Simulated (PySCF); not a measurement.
CF₃O₃S, SMILES [O]S(=O)(=O)C(F)(F)F (connectivity only; charge and spin as stated), charge -1, multiplicity 1. Heavy atoms are numbered as in [O:1][S:2](=[O:3])(=[O:4])[C:5]([F:6])([F:7])[F:8].

Coordinates come from a PBE0-D3(BJ)/def2-SVPD optimisation. The spin state was assumed, not searched. The isomer is the one that the SMILES or the coordinates give; other isomers of the formula were not compared.

Level of theory: PBE0/pcSseg-1 (PySCF).

GIAO shieldings, no solvent; atoms alike by connectivity are averaged. δ = σ(ref) − σ: ¹⁷O against H2O (σ = 334.2 ppm); ³³S against H2S (σ = 716.7 ppm); ¹³C against TMS (σ = 186.3 ppm); ¹⁹F against CFCl3 (σ = 167.2 ppm), references at their B3LYP-D3(BJ)/def2-TZVP geometries, non-relativistic.

```tsv
nucleus	atoms	count	δ (ppm)
¹⁷O	O1	3	232.1
³³S	S2	1	551.7
¹³C	C5	1	130.7
¹⁹F	F6	3	-107.4
```
